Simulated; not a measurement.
Subject: the energy of one form of Nb over another. The value is E(A) − E(B), in meV per atom.

A: Nb (fcc, Fm-3m), 1 atom in the cell, strained: lattice held at the given values; this is a cell whose start was taken from, or built on, an entry of a structure database, and that this text hasn't matched to a measured one; spin state with PBE: run without spin, k-point mesh 11×11×11 on the run's own vectors.
```
CELL_PARAMETERS angstrom
      3.14837     0.00000     0.00000
      1.57419     2.72657     0.00000
      1.57419     0.90886     2.57063
ATOMIC_POSITIONS crystal
  Nb 0.00000 0.00000 0.00000
```

B: Nb (bcc, Im-3m), 1 atom in the cell; spin state with PBE: run without spin, k-point mesh 26×26×26 on the run's own vectors.
```xyz
1
Lattice="-1.6557 1.6557 1.6557 1.6557 -1.6557 1.6557 1.6557 1.6557 -1.6557" Properties=species:S:1:pos:R:3 pbc="T T T"
Nb     0.0000     0.0000     0.0000
```

Plane-wave PAW calculations with the program, its PAW set soft_1, cutoff 420 eV, 500 eV for r2SCAN. The structures are at rest with PBE, within the held lattices; other levels are single points on them. Neutral cells; Fermi-Dirac smearing of at most 0.10 eV in the solids, energies taken to zero width. The lattices are those relaxed with PBE or held as stated, so at other levels the solids can be strained, which adds to the spread. A dispersion term (D3(BJ), or D4 for r2SCAN) was computed beside these levels and is taken off wherever the name lacks it. Space groups of crystals are read within 0.01 Å. Static lattices, no vibrational contributions. No phonons were computed, so the higher form may be unstable once its symmetry is let go.

Give the value at the level r2SCAN.

582 meV/atom for A less B, so Nb (bcc, Im-3m) (B) lies lower.

What do the other levels give, and how wide is the spread?


```tsv
Functional	value (meV/atom)	less r2SCAN
PBE	560	-22
```

The levels shown span 22 meV/atom, from PBE (560) to r2SCAN (582).
